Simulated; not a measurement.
Molecule: SiBr$_{3}$ (charge 0, doublet). It need not be the lowest isomer of its formula. 
Geometry from a B3LYP-D3(BJ)/def2-TZVP optimisation:
```xyz
4

Si     0.0075    -0.0344     0.6428
Br    -1.2014    -1.7323    -0.1648
Br     2.1048    -0.1642    -0.1192
Br    -0.9064     1.9102     0.0268
```
Charge 0, spin multiplicity 2.

Basis-set convergence of Hartree-Fock and CCSD correlation energies (hartree) with the program. Cores are frozen in the correlated levels unless marked. UHF or UKS for open shells. Spin-orbit coupling is left out. Frozen are the shells of the preceding noble gas and the d and f shells that filled before the atom's block. No relativistic terms.

| basis | functions | E(HF) | E(corr, CCSD) |
|---|---|---|---|
| def2-SVPD | 147 | -8005.26291 | -0.48423 |
| def2-TZVPPD | 219 | [?] | [?] |

Complete the blanks.


- def2-TZVPPD, E(HF): -8006.30748
- def2-TZVPPD, E(corr, CCSD): -0.61725
